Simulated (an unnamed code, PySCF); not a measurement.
Species: cyanogen, C2N2, charge 0, multiplicity 1. SMILES: N#CC#N
Geometry: optimised at B3LYP-D3(BJ)/def2-TZVP (unnamed code).

Property: atomisation energy (electronic, to ground-state atoms), in kcal/mol. Correlated levels leave the core frozen unless marked. Open shells are spin-unrestricted. Spin-orbit coupling is left out. Non-relativistic. The coupled-cluster limit lacks core correlation, which all-electron functionals hold. CBS marks a two-point X^-3 extrapolation of the correlation energy; Hartree-Fock from the larger set.

The Hartree-Fock reference is unstable (checked in the largest basis), which strains HF and MP2. 

| level | program | atomisation energy (kcal/mol) |
|---|---|---|
| TPSS-D3(BJ)/def2-TZVPD | PySCF + dftd3 | 506.4 |
| HSE06-D3(BJ)/def2-TZVPD | unnamed code + dftd3 | ___ |
| CCSD/cc-pVQZ | unnamed code | 470.6 |
| CCSD(T)/CBS(aug-cc-pVTZ,aug-cc-pVQZ) | unnamed code | ___ |

Some entries are withheld; supply them.


- HSE06-D3(BJ)/def2-TZVPD, atomisation energy (kcal/mol): 506.9
- CCSD(T)/CBS(aug-cc-pVTZ,aug-cc-pVQZ), atomisation energy (kcal/mol): 498.0
